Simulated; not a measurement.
# Se on Cu(100): change of the work function, part 2 of 2

Aim: the work function of Cu(100) at several coverages of Se (hollow site), and the dipole that each adsorbate carries.

Plane-wave DFT, PBE, built-in PAW.

So far, work function, upper face (eV): step 2 (the clean slab) 4.57; step 3 (17 atoms, coverage 0.25 ML, cell 2x2) 4.95.

**4. The covered slab, k-mesh 12×12×1, coverage 1 ML**

System of this step: Se/Cu(100). The cell holds 5 atoms: 4 Cu and 1 Se. Cell: a = 2.553 Å, b = 2.553 Å, c = 25.283 Å, α = 90.0°, β = 90.0°, γ = 90.0°. Vacuum lies along c.

Another coverage, to see how the dipoles act on each other as their distance changes.

The input, input.yaml:

```yaml
crystal:
  lattice:
    - [2.5526554801, 0.0, 0.0]
    - [0.0, 2.5526554801, 0.0]
    - [0.0, 0.0, 25.2832078508]
  atoms:
    - { symbol: Cu, position: [0.5, 0.5, 0.3559674885] }
    - { symbol: Cu, position: [0.0, 0.0, 0.4273587459] }
    - { symbol: Cu, position: [0.5, 0.5, 0.4999891624] }
    - { symbol: Cu, position: [0.0, 0.0, 0.5702587075] }
    - { symbol: Se, position: [0.5, 0.5, 0.6440325115] }
kpoints:
  mp_grid: { grid: [12, 12, 1] }
hamiltonian:
  xc: pbe
scf:
  occupations: { method: fermi_dirac, width: 0.1 }
  convergence: { dr2_threshold: 1.0e-08 }
efield:
  axis: 3
  dipole_correction: true
  ramp_position: 0.97
  ramp_width: 0.06
relax:
  f_tol: 0.02
  max_steps: 60
  constraints: [{ sites: [0, 1] }]
output:
  write_potential: true
  write_density: true
  volumetric_format: npy
```

Run with:

```console
$ dft run input.yaml --threads 4 --pin off --max-ram 6144MiB --backend cpu --events-out ev --progress --plain --runs-dir out
```

It took 22 s on 4 threads of Intel Xeon Platinum 8375C at 2.90GHz (Ice Lake), shared host; peak memory 0.71 GiB; 83 s of CPU time.

Relaxation path:

```
step  energy less that of the first step (eV)  largest force component (eV/Å)
   1                                   0.0000                          1.1962
   2                                  -0.1363                          0.6210
   3                                  -0.2037                          0.1174
   4                                  -0.2077                          0.0162
```

The run keeps the 8 symmetry operations that it works with, so distortions that break them were not tested.

The atoms that moved most (Å):

```
atom     dx     dy     dz  length
 Se5  0.000  0.000  0.469   0.469
 Cu4  0.000  0.000  0.051   0.051
 Cu3  0.000  0.000  0.006   0.006
```

The relaxed structure:

```xyz
5
Lattice="2.5527 0.0000 0.0000 0.0000 2.5527 0.0000 0.0000 0.0000 25.2832" Properties=species:S:1:pos:R:3
Cu    1.2763    1.2763    9.0000
Cu    0.0000    0.0000   10.8050
Cu    1.2763    1.2763   12.6470
Cu    0.0000    0.0000   14.4691
Se    1.2763    1.2763   16.7518
```

Numbers from this step:

- energy at zero smearing: -31968.4647 eV
- work function, upper face: 4.355 eV
- work function, lower face: 4.469 eV
- dipole along the normal: 0.004115 e·Å
- step between the vacuum levels: -0.1143 eV

Running mean over 1.805 Å of the planar mean; the ramp of the sawtooth is left out. Electron's electrostatic potential energy less the Fermi level against z:

```
z (Å)  electron's electrostatic potential energy less the Fermi level (eV)
  3.5                                                                 4.47
  4.0                                                                 4.47
  4.5                                                                 4.47
  5.0                                                                 4.47
  5.5                                                                 4.46
  6.0                                                                 4.43
  6.5                                                                 4.34
  7.0                                                                 4.01
  7.5                                                                 2.61
  8.0                                                                -1.49
  8.5                                                                -6.21
  9.0                                                                -8.33
  9.5                                                                -8.65
 10.0                                                                -8.75
 10.5                                                                -8.81
 11.0                                                                -8.73
 11.5                                                                -8.49
 12.0                                                                -8.49
 12.5                                                                -8.68
 13.0                                                                -8.67
 13.5                                                                -8.61
 14.0                                                                -8.74
 14.5                                                                -8.74
 15.0                                                                -7.34
 15.5                                                                -5.38
 16.0                                                                -5.05
 16.5                                                                -6.91
 17.0                                                                -6.68
 17.5                                                                -3.48
 18.0                                                                0.250
 18.5                                                                 3.17
 19.0                                                                 4.10
 19.5                                                                 4.30
 20.0                                                                 4.34
 20.5                                                                 4.35
 21.0                                                                 4.35
 21.5                                                                 4.35
 22.0                                                                 4.35
```

The relaxation took 4 steps and lowered the energy by 0.21 eV; the largest force on the free atoms ends at 0.016 eV/Å.

The covered face has 4.35 eV, -0.22 eV against the clean one; the bare back face has moved by -0.11 eV, a measure of how thin the slab is.

**5. Work function against coverage**

This step: plane-wave DFT, PBE, built-in PAW; work function against coverage.

The runs are now put side by side.

This step gave:

```
work function of the clean face     : 4.571 eV
largest change of the work function : 0.3821 eV
```

Work function of the covered face against coverage:

```
coverage (adsorbates/nm²)  work function of the covered face (eV)
                     0.00                                    4.57
                     3.84                                    4.95
                    15.35                                    4.35
```

The dipole per adsorbate comes from the change of the cell's dipole. Coverage, by row:

```
coverage (1/nm²)  coverage (ML)  work function (eV)  change (eV)  dipole per adsorbate, positive end outwards (debye)  mean height of the added atoms over the highest substrate atom (Å)
           3.837           0.25               4.953       0.3821                                               -0.295                                                               1.561
           15.35              1               4.355       -0.216                                                0.018                                                               2.283
```

**6. Results**

```yaml
work_function_of_the_clean_face: 4.57 eV
work_function_at_0p25_ml: 4.95 eV
work_function_at_1_ml: 4.35 eV
dipole_per_adsorbate_at_0p25_ml_positive_end_outwards: -0.29 D
```

**Reading.** Se raises the work function of Cu(100) at the lowest coverage, by 0.38 eV: the adsorbate layer has its negative end outwards. The change reverses its sign between the lowest and the highest coverage, while the adsorbate's height goes from 1.6 to 2.3 Å. At the highest coverage the adsorbates are pressed to about 2.6 Å, closer than unbonded atoms of this kind usually come, so a real layer may not reach it. The slab has 4 layers, at the tabulated experimental lattice constant, one starting site was run, and quantum-size effects of a slab this thin can reach one or two tenths of an eV.

[Logs are printed without paths, hosts, clocks, repeated set-up lines and the standing remarks that a program may print on its own settings, such as how far it seeks lower states.]

[Hosts, paths, dates, database ids (printed as entryN), source tags and the programs' standing remarks are cut or masked in the printed files.]

[Maps of the electrostatic potential energy from the program leave out the sawtooth potential of an applied field or a dipole correction, so their vacuum need not be flat; planar profiles and work functions include it.]
